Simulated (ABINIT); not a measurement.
## A self-consistent single point of BaF₂ (Fm-3m, 3 atoms in the cell) with ABINIT

Method of the run: PBE, norm-conserving pseudopotentials (PseudoDojo nc-sr-05 PBE standard) (plane waves; ABINIT).

Input as run:

```
# BaF2, PseudoDojo nc-sr-05 PBE standard
pp_dirpath "./"
pseudos "Ba.upf, F.upf"
acell 3*1.0 Angstrom
rprim
         0.0000000000    3.1564450000    3.1564450000
         3.1564450000    0.0000000000    3.1564450000
         3.1564450000    3.1564450000    0.0000000000
natom 3
ntypat 2
znucl 56 9
typat 1 2 2
xcart
         0.0000000000    0.0000000000    0.0000000000
         1.5782225000    1.5782225000    1.5782225000
         4.7346675000    4.7346675000    4.7346675000
      Angstrom
ecut 42
ixc 11
occopt 1
nband 15
kptopt 1
ngkpt 5 5 5
nshiftk 1
shiftk 0 0 0
nstep 50
tolvrs 1.0e-12
diemac 12
prtwf 0
prtden 0
prtvol 1
enunit 1
```

Output (repeated stretches shortened):

```
 Symmetries : space group Fm -3 m (#225); Bravais cF (face-center cubic)

 -outvars: echo values of preprocessed input variables --------
            acell      1.8897261329E+00  1.8897261329E+00  1.8897261329E+00 Bohr
           diemac      1.20000000E+01
             ecut      4.20000000E+01 Hartree
           enunit           1
              ixc          11
         kptrlatt        5    0    0      0    5    0      0    0    5
          kptrlen      4.21776227E+01
            natom           3
            nband          15
            ngfft          50      50      50
             nkpt          10
            nstep          50
             nsym          48
           ntypat           2
            rprim      0.0000000000E+00  3.1564450000E+00  3.1564450000E+00
                       3.1564450000E+00  0.0000000000E+00  3.1564450000E+00
                       3.1564450000E+00  3.1564450000E+00  0.0000000000E+00
          spgroup         225
           tolvrs      1.00000000E-12
            typat      1  2  2
             xred      0.0000000000E+00  0.0000000000E+00  0.0000000000E+00
                       2.5000000000E-01  2.5000000000E-01  2.5000000000E-01
                       7.5000000000E-01  7.5000000000E-01  7.5000000000E-01
            znucl       56.00000    9.00000

== DATASET  1 ==================================================================

 Exchange-correlation functional for the present dataset will be:
  GGA: Perdew-Burke-Ernzerhof functional - ixc=11
 Citation for XC functional:
  J.P.Perdew, K.Burke, M.Ernzerhof, PRL 77, 3865 (1996)

 Real(R)+Recip(G) space primitive vectors, cartesian coordinates (Bohr,Bohr^-1):
 R(1)=  0.0000000  5.9648166  5.9648166  G(1)= -0.0838249  0.0838249  0.0838249
 R(2)=  5.9648166  0.0000000  5.9648166  G(2)=  0.0838249 -0.0838249  0.0838249
 R(3)=  5.9648166  5.9648166  0.0000000  G(3)=  0.0838249  0.0838249 -0.0838249
 Unit cell volume ucvol=  4.2444486E+02 bohr^3
 Angles (23,13,12)=  6.00000000E+01  6.00000000E+01  6.00000000E+01 degrees

 getcut: wavevector=  0.0000  0.0000  0.0000  ngfft=  50  50  50
         ecut(hartree)=     42.000   => boxcut(ratio)=   2.03255

12 -101130 3 -1 1950                          pspcod,pspxc,lmax,lloc,mmax
     nproj     2     2     2     2

12 -101130 2 -1 832                           pspcod,pspxc,lmax,lloc,mmax
     nproj     2     2     1     0

   7.90156759E+02                                ecore*ucvol(ha*bohr**3)

_setup2: Arith. and geom. avg. npw (full set) are    5518.936    5518.925

--- !BeginCycle
solver: {iscf: 7, nstep: 50, nline: 4, wfoptalg: 0, }
tolerances: {tolvrs: 1.00E-12, }
...

     iter   Etot(hartree)      deltaE(h)  residm     vres2
 ETOT  1  -77.353075479785    -7.735E+01 1.545E-01 5.853E+02
 ETOT  2  -77.380526535446    -2.745E-02 1.655E-03 7.508E+02
 ETOT  3  -77.563079313845    -1.826E-01 1.874E-03 3.225E+01
 ETOT  4  -77.567848278384    -4.769E-03 4.970E-04 2.757E+00
 ETOT  5  -77.568187429286    -3.392E-04 1.530E-04 4.728E-02
 ETOT  6  -77.568189412411    -1.983E-06 1.079E-04 5.655E-03
   [... 4 lines left out ...]
 ETOT 11  -77.568189657767    -4.633E-12 2.848E-06 3.205E-09
 ETOT 12  -77.568189657769    -2.842E-12 2.559E-06 2.311E-10
 ETOT 13  -77.568189657773    -3.794E-12 8.335E-07 2.914E-11
 ETOT 14  -77.568189657770     2.771E-12 7.636E-07 5.053E-12
 ETOT 15  -77.568189657772    -2.061E-12 2.459E-07 7.950E-15

 At SCF step   15       vres2   =  7.95E-15 < tolvrs=  1.00E-12 =>converged.

 Cartesian components of stress tensor (hartree/bohr^3)
  sigma(1 1)=  5.91670586E-05  sigma(3 2)=  0.00000000E+00
  sigma(2 2)=  5.91670586E-05  sigma(3 1)=  0.00000000E+00
  sigma(3 3)=  5.91670586E-05  sigma(2 1)=  0.00000000E+00

 ----iterations are completed or convergence reached----

 reduced coordinates (array xred) for    3 atoms
       0.000000000000      0.000000000000      0.000000000000
       0.250000000000      0.250000000000      0.250000000000
       0.750000000000      0.750000000000      0.750000000000
 cartesian forces (eV/Angstrom) at end:
    1      0.00000000000000     0.00000000000000     0.00000000000000
    2      0.00000000000000    -0.00000000000000     0.00000000000000
    3     -0.00000000000000     0.00000000000000    -0.00000000000000
 frms,max,avg= 4.0982884E-26 7.7376714E-26   0.000E+00  0.000E+00  0.000E+00 e/A
 length scales=  1.889726132886  1.889726132886  1.889726132886 bohr
              =  1.000000000000  1.000000000000  1.000000000000 angstroms
 Fermi (or HOMO) energy (eV) =   0.58259   Average Vxc (eV)=  -8.61416
 Eigenvalues (   eV  ) for nkpt=  10  k points:
 kpt#   1, nband= 15, wtk=  0.00800, kpt=  0.0000  0.0000  0.0000 (reduced coord)
 -22.56813  -18.21033  -18.20716   -7.46202   -7.46202   -7.46202   -0.73012   -0.73012
  -0.73012    0.51590    0.51590    0.51590    7.18849    9.66111    9.66111
 prteigrs : prtvol=0 or 1, do not print more k-points.

--- !EnergyTerms
comment             : Components of total free energy in Hartree
kinetic             :  3.88919214937251E+01
hartree             :  2.14781946885633E+01
xc                  : -1.77348650516764E+01
Ewald energy        : -5.19353178548258E+01
psp_core            :  1.86162403732984E+00
local_psp           : -6.88300012290383E+01
non_local_psp       : -1.29974574185013E+00
total_energy        : -7.75681896577725E+01
total_energy_eV     : -2.11073778410293E+03
band_energy         : -5.99235084230862E+00
...

-Cartesian components of stress tensor (GPa)         [Pressure= -1.7408E+00 GPa]
- sigma(1 1)=  1.74075467E+00  sigma(3 2)=  0.00000000E+00
- sigma(2 2)=  1.74075467E+00  sigma(3 1)=  0.00000000E+00
- sigma(3 3)=  1.74075467E+00  sigma(2 1)=  0.00000000E+00

 Calculation completed.
```

The run converged in 15 iterations.

The starting cell comes from a database of computed structures (which also holds hypothetical and non-ambient phases and stackings), without a prior relaxation at this level. Its lattice was rescaled by a random factor within 2.5 % of one.

Cost on one core of a shared machine: roughly 40 s.
